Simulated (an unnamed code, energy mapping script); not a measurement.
## EuIO monolayer: energy mapping under PBE+U with a computed U

How strongly do the moments of EuIO monolayer couple under PBE+U with a computed U? The plan is to run several orders and fit a Heisenberg model.

Main program and level: unnamed code; PBE with U on Eu f by linear response, ortho-atomic projectors; plane waves, U on orthogonalised atomic orbitals unless named otherwise, collinear spin, no spin–orbit coupling.

## (1) The structure

The cell holds 6 atoms: 2 Eu, 2 I and 2 O. Its edges and angles: a = 3.993 Å, b = 3.993 Å, c = 20.971 Å, α = 90.0°, β = 90.0°, γ = 90.0°. It derives from EuIO. one layer cut from the bulk crystal, unrelaxed, 15 A of vacuum. Vacuum lies along c.

A spin of about 6 μB marks Eu³⁺ (4f⁶), whose orbital moment cancels the spin once spin–orbit coupling acts (J = 0), so a spin-only order is wrong in kind for the real crystal.

With a computed U no number in the result is fitted to experiment, though U carries the errors of its own one-shot run.

## (2) U by linear response

A small shift of the shell's potential moves charge, once with all else frozen (χ₀) and once with the crystal screening it (χ); U is the difference of their inverses, taken as matrices. The response is summed over a mesh of wavevectors, so that a shifted site feels less of its own images.

input.yaml reads:

```yaml
crystal:
  lattice:
    - [3.993, 0.0, 0.0]
    - [0.0, 3.993, 0.0]
    - [0.0, 0.0, 20.9709]
  atoms:
    - { symbol: Eu, position: [0.0, 0.5, 0.552564], spin: 7.0 }
    - { symbol: Eu, position: [0.5, 0.0, 0.447436], spin: -7.0 }
    - { symbol: I, position: [0.0, 0.5, 0.357638] }
    - { symbol: I, position: [0.5, 0.0, 0.642362] }
    - { symbol: O, position: [0.0, 0.0, 0.5] }
    - { symbol: O, position: [0.5, 0.5, 0.5] }
magnetization:
  spin_polarized: true
kpoints:
  mp_grid: { grid: [8, 8, 1] }
hamiltonian:
  xc: pbe
  hubbard:
    sites: [{ species: Eu, l: f, u_eff: linear-response }]
    projectors: ortho-atomic
    lr: { qmesh: [2, 2, 1], qmesh_shift: [0.5, 0.5, 0.0] }
scf:
  occupations: { method: fermi_dirac, width: 0.05 }
output:
  eigenvalues: true
```

Launch:

```bash
$ dft run input.yaml --threads 4 --pin off --max-ram 8192MiB --backend cpu --events-out ev --progress --plain --runs-dir out
```

Numbers of over 12 decimals in the logs are rounded to 6 here.

Log:

```text
Engine: dft, aarch64-unknown-linux-gnu
Pseudopotentials: kind: paw
Pseudopotential: Eu, paw, valence charge 17, recommended cutoff 420 eV (normal), Eu.paw
Pseudopotential: I, paw, valence charge 17, recommended cutoff 420 eV (normal), I.paw
Pseudopotential: O, paw, valence charge 6, recommended cutoff 420 eV (normal), O.paw
Functional definition: PBE
  parameter kappa = 0.804
  parameter beta = 0.066725
  exchange = pbe_x(kappa = kappa, mu = beta*pi^2/3)
  correlation = pbe_c(beta = beta)
davidson cushion auto → off  (block headroom 17 ≥ Hubbard manifold empty extent 8; pin scf.eigensolver.cushion to override)
LR-U cycle 1: input U_eff = [0.000, 0.000] eV
Crystal: 6 atoms, lattice volume = 334.361 Å³
Basis set: ecut = 420 eV, 6575 PW (Γ)
Bands: 57, of which v1, the nominal top of the filled ones, is band 40 counted from 1 (39 counted from 0)
Symmetry: 8 space group operations
Space group: P4mm (ITA 99), of the structure as read, at distance tolerance 6.9e-5 Å
Magnetic group: BNS 129.413 (UNI 1073), of the structure as read, at distance tolerance 6.9e-5 Å
k-points: 15 of 64
Non-local potential: Eu, projectors of the file, l = 0: 3, l = 1: 2, l = 2: 2, l = 3: 3
Non-local potential: I, projectors of the file, l = 0: 2, l = 1: 2, l = 2: 2, l = 3: 2
Non-local potential: O, projectors of the file, l = 0: 2, l = 1: 2, l = 2: 1
PAW form: soft (Blöchl's): semilocal exchange-correlation on the pseudo side does not see the compensation charge
PAW one-centre angular grid: Eu, 590 points (default); XC on 64 Gauss nodes
PAW one-centre angular grid: I, 590 points (default); XC on 64 Gauss nodes
PAW one-centre angular grid: O, 110 points (default); XC on 64 Gauss nodes
Initial density: superposition of atomic densities (neutral atoms: chi_scale 0, normalization atom)
Starting moments: Σ|m| = 14 μB on 2 of 6 sites
Starting magnetic order: antiferromagnet; an inversion exchanges its spin sublattices: spin-degenerate at every k-point
Initial wavefunctions: pseudopotential atomic-orbital guess
Functional: x = pbe(κ = 0.804, μ = 0.219515), c = pbe(β = 0.066725)
iter 1 solved again at ethr=6.16e-2 eV; its pass at ethr=1.00e-1 eV (dr2=4.93e1 eV) is discarded
SCF iter   1: F=—  HF=-33704.188072 eV  |F-HF|=—  |Δ(HF+E_count)|=         —  Δρ=1.42e-1 (↑1.42e-1 ↓1.42e-1)  dr2=4.98e1  dr2_m=5.71e1  M=0.000 μB ∫|m|=14.382 μB  β_m=1.00  ethr=6.16e-2  ⟨swp⟩=2.0  Hψ=7439  notcnv=0
preconditioner: auto → none  [metal: Δε(μ)=0.000 eV  Ē_g=10.924 eV  σ=0.050 eV  W_gap=0.00  n_scr=50 (ndim 8)  ℏωp=14.7 eV  f_vac=0.562  D(μ)=7.35/eV (n_scr^D=48)  sad-step TF]
SCF iter   2: F=—  HF=-33687.230886 eV  |F-HF|=—  |Δ(HF+E_count)|=    1.70e1  Δρ=3.31e-2 (↑3.26e-2 ↓3.31e-2)  dr2=1.47e1  dr2_m=6.66e-1  M=0.012 μB ∫|m|=12.339 μB  β_m=0.30  ethr=6.16e-2  ⟨swp⟩=3.3  Hψ=3602  notcnv=0
SCF iter   3: F=—  HF=-33695.170650 eV  |F-HF|=—  |Δ(HF+E_count)|=    7.94e0  Δρ=4.33e-2 (↑4.26e-2 ↓4.33e-2)  dr2=2.02e1  dr2_m=1.79e0  M=-0.044 μB ∫|m|=13.984 μB  β_m=1.00  ethr=1.83e-2  ⟨swp⟩=6.2  Hψ=5034  notcnv=0  defer=14
SCF iter   4: F=—  HF=-33698.982288 eV  |F-HF|=—  |Δ(HF+E_count)|=    3.81e0  Δρ=4.19e-2 (↑1.94e-2 ↓4.19e-2)  dr2=1.01e1  dr2_m=1.55e0  M=1.267 μB ∫|m|=12.394 μB  β_m=0.30  ethr=1.83e-2  ⟨swp⟩=4.2  Hψ=3841  notcnv=0  defer=8
SCF iter   5: F=—  HF=-33704.227095 eV  |F-HF|=—  |Δ(HF+E_count)|=    5.24e0  Δρ=7.97e-2 (↑7.97e-2 ↓4.49e-2)  dr2=4.37e1  dr2_m=5.94e0  M=-2.000 μB ∫|m|=11.936 μB  β_m=0.30  ethr=1.26e-2  ⟨swp⟩=6.3  Hψ=3926  notcnv=0  defer=16
SCF iter   6: F=—  HF=-33702.210151 eV  |F-HF|=—  |Δ(HF+E_count)|=    2.02e0  Δρ=4.89e-2 (↑4.89e-2 ↓4.33e-2)  dr2=2.36e1  dr2_m=2.80e0  M=-2.000 μB ∫|m|=12.456 μB  β_m=0.30  ethr=1.26e-2  ⟨swp⟩=4.7  Hψ=3700  notcnv=0  defer=13
SCF iter   7: F=—  HF=-33704.068440 eV  |F-HF|=—  |Δ(HF+E_count)|=    1.86e0  Δρ=5.49e-2 (↑5.44e-2 ↓5.49e-2)  dr2=2.89e1  dr2_m=5.02e0  M=1.977 μB ∫|m|=12.516 μB  β_m=0.30  ethr=1.26e-2  ⟨swp⟩=5.9  Hψ=4031  notcnv=0  defer=36
SCF iter   8: F=—  HF=-33703.162595 eV  |F-HF|=—  |Δ(HF+E_count)|=   9.06e-1  Δρ=5.14e-2 (↑5.14e-2 ↓4.13e-2)  dr2=2.24e1  dr2_m=3.23e0  M=1.996 μB ∫|m|=12.651 μB  β_m=0.30  ethr=1.26e-2  ⟨swp⟩=4.0  Hψ=3542  notcnv=0  defer=15
SCF iter   9: F=—  HF=-33702.312591 eV  |F-HF|=—  |Δ(HF+E_count)|=   8.50e-1  Δρ=3.36e-2 (↑3.30e-2 ↓3.36e-2)  dr2=9.21e0  dr2_m=2.38e0  M=0.057 μB ∫|m|=13.671 μB  β_m=1.00  ethr=1.26e-2  ⟨swp⟩=4.4  Hψ=3551  notcnv=0  defer=33
[...]
spin-set hold released at iteration 18 (site moments' squared step at or under half its running peak, from the soft ceiling on): the magnetisation degrees of freedom join the quasi-Newton model from the next iteration; the mixer history was flushed
[...]
SCF 1 converged in 55 iterations: F = -33702.054118 eV  dr2 = 7.85e-12
[...]
LR-U reference ψ shed before the perturbed-orbit SCFs — 0.17 GiB of wavefunction and exchange-operator storage released
NSCF: frozen V_eff on 15 k-points
NSCF: frozen V_eff on 72 k-points
DFPT response loops at q = (0.25, 0.25, 0) (fractional): preconditioner auto → none (partly filled bands, converged f_vac=0.569); β = 0.30; Broyden in place of MSR1
LR-U cycle 1: largest |computed − input| of the U and V asked for = 7.8805 eV
LR-U result after 1 cycle(s), on the 2×2×1 q mesh at shift [0.5, 0.5, 0]:
  orbit [0]: n₀ = 6.3987, χ₀ = -4.3937 eV⁻¹, χ = -0.1234 eV⁻¹, U = 7.881 eV, projected Ū = 7.881 eV over the magnetic orbit of site 0 (written back: yes)
  orbit [1]: n₀ = 6.3987, χ₀ = -4.3937 eV⁻¹, χ = -0.1234 eV⁻¹, U = 7.881 eV, projected Ū = 7.881 eV over the magnetic orbit of site 0 (written back: yes)
  q = [0.2500, 0.2500, 0.0000], weight 1.0000: sites [0] shifted on 36 pairs of k-points with 57 bands, 12 passes, the loops' stops and last bands leave some 6.4e-5 eV⁻¹ in χ
[...]
spin-set hold released at iteration 9 (site moments contracting): the magnetisation degrees of freedom join the quasi-Newton model from the next iteration; the mixer history was flushed
[...]
SCF 2 converged in 30 iterations: F = -33700.314209 eV  dr2 = 4.13e-9
[...]
Symmetry: 4 space group operations
k-points: 18 of 64
[...]
Starting moments: Σ|m| = 14 μB on 2 of 6 sites; this step starts from the density that it was given
[...]
spin=Collinear: Resta preconditioning applied to the charge; magnetization (m = ρ↑ − ρ↓) channel mixes plain (no charge-response kernel on spin).
[...]
an SCF along what the orbitals of the run's state read of its open shells (or to have them read: on a GPU, or by another smearing), with 4 of the crystal's symmetry operations given up (18 k-points in place of 15), reached no lower state that the run goes on to. This is no proof of a minimum
SCF converged after 30 iterations
Magnetization: -0.0000 μB (40.0000 up, 40.0000 down)
Absolute magnetization: 12.2559 μB (∫|ρ↑−ρ↓|, with the PAW one-centre terms)
Spin contamination: 6.0194 ħ² per cell (⟨S²⟩ above its minimum at these occupations)
Per-site moments (μB) at R_I (Å): [(5.856373, 0.940745), (-5.856372, 0.940745), (0.022067, 1.399966), (-0.022069, 1.399966), (-1.044221165505606e-5, 0.940745), (-1.0442211654400294e-5, 0.940745)]
Free energy (F): -33700.314209 eV
Harris-Foulkes:  -33700.314209 eV  (|F-HF|=6.55e-11)
Internal energy: -33700.314208 eV  (E = F + TS)
E sigma→0 (E₀):  -33700.314208 eV
Entropy (-TS):   -0.000001 eV (-0.000 meV/atom)
Fermi energy:    0.849508 eV
--- Per-component energies (eV) ---
  E_band       = -1487.890551
  E_kinetic    = 1473.963748
  E_local      = -61281.298873  (includes V_loc(G=0)·N_el)
  E_nonlocal   = 764.228078
  E_hartree    = 29881.649069
  E_xc         = -782.228146
  E_vxc        = -881.975405  (∫ρ·V_xc dr)
  E_hubbard    = 0.705203  (on-site DFT+U / exact-exchange correction)
  E_vhub       = -46.508203  (the Hubbard potential's part of the band-sum identity)
  E_paw        = -22673.885513  (= ΣΔE_a)
  E_vpaw       = -1279.608231  (= ΣTr[D̂ρ^β])
  E_aug_tail   = 0.005012  (compensation charges beyond the density's cutoff)
  E_ewald      = 18916.547213
  E_smearing   = -0.000001  (= −TS)
  E_closure    = -0.000000  (closes the sum)
  Σ components = -33700.314209   (vs F -33700.314209, Δ=0.00e0)
--- Band table (eV; the first three rows and the last of 30) ---
  k-point 0 ↑: bands = [... 36 lower, -0.0956, -0.0956, 0.0864, 0.0864, 1.5233, 3.9893, 4.3197, 4.4184, ... 13 higher]
  k-point 1 ↑: bands = [... 36 lower, -0.4240, -0.3954, -0.0843, 0.1112, 1.5432, 4.2765, 4.4940, 4.5562, ... 13 higher]
  k-point 2 ↑: bands = [... 36 lower, -0.7446, -0.5049, -0.0395, 0.1648, 1.5738, 4.6136, 4.6859, 4.8685, ... 13 higher]
  k-point 14 ↓: bands = [... 36 lower, -1.3480, -1.3480, -0.5482, -0.4978, 1.7280, 3.8443, 4.3185, 5.0622, ... 13 higher]
Occupation matrices written to <dir>
```

Wall time 12 min (4 threads of Arm Neoverse N1, shared host); peak memory 2.9 GiB.

In the SCF lines HF is the Harris–Foulkes energy and dr2 the Hartree energy of the density residual, in eV; the loop may stop once dr2 is under the threshold and the program's other checks hold. Hψ counts applications of the Hamiltonian.

Site by site:

| site | electrons | χ₀ (1/eV) | χ (1/eV) | U (eV) |
| --- | --- | --- | --- | --- |
| Eu1 | 6.399 | -4.394 | -0.1234 | 7.88 |
| Eu2 | 6.399 | -4.394 | -0.1234 | 7.88 |

For Eu1 the on-site elements alone give 1/χ₀ − 1/χ = 7.88 eV, the inverses of the full matrices 7.88 eV, and the program reports 7.88 eV. The state, moments and gap printed next belong to the closing SCF at this U.

The mean over each element's sites is typed into the runs below, where the first set of runs used U = 6 eV on Eu f, ortho-atomic projectors.

## (3) One set of occupation matrices for all orders

A corrected shell can settle in several orbital fillings. One parallel run, with an occupation width a fifth wider than the orders use, therefore is to supply the occupation matrices. All orders start from them.

input.yaml reads:

```yaml
crystal:
  lattice:
    - [3.993, 0.0, 0.0]
    - [0.0, 3.993, 0.0]
    - [0.0, 0.0, 20.9709]
  atoms:
    - { symbol: Eu, position: [0.0, 0.5, 0.552564], spin: 7.0 }
    - { symbol: Eu, position: [0.5, 0.0, 0.447436], spin: 7.0 }
    - { symbol: I, position: [0.0, 0.5, 0.357638] }
    - { symbol: I, position: [0.5, 0.0, 0.642362] }
    - { symbol: O, position: [0.0, 0.0, 0.5] }
    - { symbol: O, position: [0.5, 0.5, 0.5] }
magnetization:
  spin_polarized: true
kpoints:
  mp_grid: { grid: [7, 7, 1] }
hamiltonian:
  xc: pbe
  hubbard:
    sites: [{ species: Eu, l: f, u_eff: 7.88 }]
    projectors: ortho-atomic
scf:
  occupations: { method: fermi_dirac, width: 0.06 }
output:
  eigenvalues: true
```

Log:

```text
[...]
Crystal: 6 atoms, lattice volume = 334.361 Å³
Basis set: ecut = 420 eV, 6575 PW (Γ)
Bands: 58, of which v1, the nominal top of the filled ones, is band 40 counted from 1 (39 counted from 0)
Symmetry: 16 space group operations
[...]
k-points: 10 of 49
[...]
SCF iter   1: F=—  HF=-33702.856133 eV  |F-HF|=—  |Δ(HF+E_count)|=         —  Δρ=4.57e-2 (↑4.57e-2 ↓4.03e-2)  dr2=4.26e1  dr2_m=1.01e0  M=13.274 μB ∫|m|=14.109 μB  β_m=0.30  ethr=3.10e-3  ⟨swp⟩=7.4  Hψ=5366  notcnv=0  defer=35
[...]
SCF iter   1: F=—  HF=-33700.305552 eV  |F-HF|=—  |Δ(HF+E_count)|=         —  Δρ=1.12e-2 (↑1.12e-2 ↓2.85e-4)  dr2=6.29e-2  dr2_m=1.01e-1  M=12.000 μB ∫|m|=12.323 μB  ethr=1.25e-6  ⟨swp⟩=11.9  Hψ=8565  notcnv=0  defer=24
iteration 1: the SCF starts in the orbital order of the open f shells that the search before it chose, by its bands or by converging an SCF in each of two, with that order's moments; no other order was found more than 0.2 meV higher (one found slightly lower counts as degenerate)
[...]
SCF iter   2: F=—  HF=-33700.313156 eV  |F-HF|=—  |Δ(HF+E_count)|=   7.60e-3  Δρ=5.43e-4 (↑4.33e-4 ↓5.43e-4)  dr2=1.68e-3  dr2_m=2.20e-4  M=12.000 μB ∫|m|=12.311 μB  β_m=0.30  ethr=1.25e-6  ⟨swp⟩=4.0  Hψ=3277  notcnv=0
[...]
SCF iter   7: F=-33700.312815 eV  HF=-33700.312815 eV  |F-HF|=1.61e-8  |Δ(HF+E_count)|=  4.37e-10  Δρ=4.39e-6 (↑4.39e-6 ↓4.04e-6)  dr2=1.97e-8  dr2_m=4.50e-8  M=12.000 μB ∫|m|=12.307 μB  ethr=1.25e-10  ⟨swp⟩=8.4  Hψ=4831  notcnv=0
SCF 1 converged in 7 iterations: F = -33700.312815 eV  dr2 = 1.97e-8
[...]
SCF converged after 36 iterations (29 of them in the search for the orbital order of the open f shells)
Magnetization: 12.0000 μB (46.0000 up, 34.0000 down)
Absolute magnetization: 12.3075 μB (∫|ρ↑−ρ↓|, with the PAW one-centre terms)
[...]
Per-site moments (μB) at R_I (Å): [(5.856318, 0.940745), (5.856318, 0.940745), (-0.022264, 1.399966), (-0.022264, 1.399966), (-0.046960, 0.940745), (-0.046960, 0.940745)]
Free energy (F): -33700.312815 eV
[...]
Internal energy: -33700.312804 eV  (E = F + TS)
E sigma→0 (E₀):  -33700.312810 eV
Entropy (-TS):   -0.000011 eV (-0.002 meV/atom)
Fermi energy:    0.846744 eV
[...]
--- Band table (eV; the first three rows and the last of 20) ---
  k-point 0 ↑: bands = [... 36 lower, -3.3516, -3.1778, -1.4482, -1.4482, -1.4327, -0.4896, -0.0942, -0.0942, ... 14 higher]
  k-point 1 ↑: bands = [... 36 lower, -3.2919, -3.1451, -1.7231, -1.6524, -1.0220, -0.7995, -0.5279, -0.4158, ... 14 higher]
  k-point 2 ↑: bands = [... 36 lower, -3.0755, -3.0722, -2.1127, -1.9399, -1.7138, -1.4450, -0.6862, -0.5145, ... 14 higher]
  k-point 9 ↓: bands = [... 36 lower, 5.0261, 5.0440, 5.6153, 5.6401, 5.6757, 5.7506, 5.9316, 6.0414, ... 14 higher]
Occupation matrices written to <dir>
```

Elapsed: 1.7 min, on 4 threads; peak memory 0.94 GiB.

This step gave:

| Item | Value |
| --- | --- |
| final state | ferromagnetic |
| electrons in the corrected shells | 6.081, 6.081 e |
| largest moment | 5.856 μB |

## (4) Run 1 (parallel; cell A, 6 atoms)

Each cell gets its own parallel run on the same mesh, so that most of the mesh error cancels in the differences.

input.yaml, the sections that differ from step 3:

```yaml
hamiltonian:
  xc: pbe
  hubbard:
    sites:
      - { species: Eu, l: f, u_eff: 7.88 }
      - { site: 0, l: f, u_eff: 7.88, starting_ns: [{ spin: up, occupation_matrix: eu1_major }, { spin: down, occupation_matrix: eu1_minor }] }
      - { site: 1, l: f, u_eff: 7.88, starting_ns: [{ spin: up, occupation_matrix: eu2_major }, { spin: down, occupation_matrix: eu2_minor }] }
    projectors: ortho-atomic
    occupation_matrices:
      eu1_major:
        matrix:
          - [0.999, 0.0, 0.0, 0.0, 0.0, 0.0, 0.0]
          - [0.0, 0.999, 0.0, 0.0, 0.0, 0.0, 0.0]
          - [0.0, 0.0, 0.999, 0.0, 0.0, 0.0, 0.0]
          - [0.0, 0.0, 0.0, 0.033, 0.0, 0.0, 0.0]
          - [0.0, 0.0, 0.0, 0.0, 0.999, 0.0, 0.0]
          - [0.0, 0.0, 0.0, 0.0, 0.0, 0.999, 0.0]
          - [0.0, 0.0, 0.0, 0.0, 0.0, 0.0, 0.999]
      eu1_minor:
        matrix:
          - [0.006, 0.0, 0.0, 0.0, 0.0, 0.0, 0.0]
          - [0.0, 0.004, 0.0, 0.0, 0.0, -0.001, 0.0]
          - [0.0, 0.0, 0.004, 0.0, 0.0, 0.0, 0.001]
          - [0.0, 0.0, 0.0, 0.015, 0.0, 0.0, 0.0]
          - [0.0, 0.0, 0.0, 0.0, 0.007, 0.0, 0.0]
          - [0.0, -0.001, 0.0, 0.0, 0.0, 0.008, 0.0]
          - [0.0, 0.0, 0.001, 0.0, 0.0, 0.0, 0.008]
      eu2_major:
        matrix:
          - [0.999, 0.0, 0.0, 0.0, 0.0, 0.0, 0.0]
          - [0.0, 0.999, 0.0, 0.0, 0.0, 0.0, 0.0]
          - [0.0, 0.0, 0.999, 0.0, 0.0, 0.0, 0.0]
          - [0.0, 0.0, 0.0, 0.033, 0.0, 0.0, 0.0]
          - [0.0, 0.0, 0.0, 0.0, 0.999, 0.0, 0.0]
          - [0.0, 0.0, 0.0, 0.0, 0.0, 0.999, 0.0]
          - [0.0, 0.0, 0.0, 0.0, 0.0, 0.0, 0.999]
      eu2_minor:
        matrix:
          - [0.006, 0.0, 0.0, 0.0, 0.0, 0.0, 0.0]
          - [0.0, 0.004, 0.0, 0.0, 0.0, -0.001, 0.0]
          - [0.0, 0.0, 0.004, 0.0, 0.0, 0.0, 0.001]
          - [0.0, 0.0, 0.0, 0.015, 0.0, 0.0, 0.0]
          - [0.0, 0.0, 0.0, 0.0, 0.007, 0.0, 0.0]
          - [0.0, -0.001, 0.0, 0.0, 0.0, 0.008, 0.0]
          - [0.0, 0.0, 0.001, 0.0, 0.0, 0.0, 0.008]
scf:
  occupations: { method: fermi_dirac, width: 0.05 }
# crystal, magnetization, kpoints, output: as in step 3
```

Log:

```text
[...]
Crystal: 6 atoms, lattice volume = 334.361 Å³
Basis set: ecut = 420 eV, 6575 PW (Γ)
Bands: 57, of which v1, the nominal top of the filled ones, is band 40 counted from 1 (39 counted from 0)
Symmetry: 16 space group operations
[...]
k-points: 10 of 49
[...]
Starting moments: Σ|m| = 14 μB on 2 of 6 sites
[...]
SCF iter   1: F=—  HF=-33702.018942 eV  |F-HF|=—  |Δ(HF+E_count)|=         —  Δρ=1.26e-1 (↑1.01e-1 ↓1.26e-1)  dr2=2.70e1  dr2_m=3.55e1  M=12.000 μB ∫|m|=12.833 μB  β_m=1.00  ethr=3.10e-3  ⟨swp⟩=8.5  Hψ=5043  notcnv=0
[...]
SCF iter  12: F=-33700.312814 eV  HF=-33700.312814 eV  |F-HF|=2.54e-8  |Δ(HF+E_count)|=   3.18e-7  Δρ=1.87e-6 (↑1.87e-6 ↓1.76e-6)  dr2=1.69e-8  dr2_m=6.38e-9  M=12.000 μB ∫|m|=12.307 μB  ethr=1.25e-10  ⟨swp⟩=13.3  Hψ=5871  notcnv=0
SCF 1 converged in 12 iterations: F = -33700.312814 eV  dr2 = 1.69e-8
[...]
SCF converged after 12 iterations
Magnetization: 12.0000 μB (46.0000 up, 34.0000 down)
Absolute magnetization: 12.3072 μB (∫|ρ↑−ρ↓|, with the PAW one-centre terms)
[...]
Per-site moments (μB) at R_I (Å): [(5.856306, 0.940745), (5.856306, 0.940745), (-0.022256, 1.399966), (-0.022256, 1.399966), (-0.046906, 0.940745), (-0.046906, 0.940745)]
Free energy (F): -33700.312814 eV
[...]
Internal energy: -33700.312813 eV  (E = F + TS)
E sigma→0 (E₀):  -33700.312814 eV
Entropy (-TS):   -0.000001 eV (-0.000 meV/atom)
Fermi energy:    0.851008 eV
[...]
--- Specified on-site occupations, and those of the state reported ---
  electrons in the specified blocks: 12.1580 specified, 12.1618 found
  site 1 (l=f) ↓: largest change of an orbital's occupation 0.0006; electrons 0.0520 specified, 0.0528 found; spectral distance 0.0005
[...]
site 0 (l=f) ↑: largest change of an orbital's occupation 0.0004; electrons 6.0270 specified, 6.0281 found; spectral distance 0.0005
[...]
--- Band table (eV; the first three rows and the last of 20) ---
  k-point 0 ↑: bands = [... 36 lower, -3.3517, -3.1779, -1.4484, -1.4484, -1.4327, -0.4897, -0.0943, -0.0943, ... 13 higher]
  k-point 1 ↑: bands = [... 36 lower, -3.2920, -3.1452, -1.7232, -1.6525, -1.0221, -0.7995, -0.5280, -0.4158, ... 13 higher]
  k-point 2 ↑: bands = [... 36 lower, -3.0756, -3.0723, -2.1129, -1.9400, -1.7138, -1.4450, -0.6863, -0.5145, ... 13 higher]
  k-point 9 ↓: bands = [... 36 lower, 5.0260, 5.0439, 5.6152, 5.6401, 5.6756, 5.7505, 5.9315, 6.0413, ... 13 higher]
Occupation matrices written to <dir>
```

Elapsed: 22 s, on 4 threads; peak memory 1 GiB.

Spin moment in the sphere by atom:

```
atom  spin moment in the sphere (μB)
 Eu1                            5.86
 Eu2                            5.86
  I3                           -0.02
  I4                           -0.02
  O5                           -0.05
  O6                           -0.05
```

The run ends ferromagnetic.

(Continued in part 2 of 3.)

[Logs and program files are shortened in this print: banners, set-up blocks, solver, clock and traceback lines can be left out without a mark of their own.]

[Logs are printed without paths, hosts, clocks, repeated set-up lines and the standing remarks that a program may print on its own settings, such as how far it seeks lower states.]

[Hosts, paths, dates, database ids (printed as entryN), source tags and the programs' standing remarks are cut or masked in the printed files.]

[Where a cell is said to come from a database of computed structures, the database is the Materials Project.]
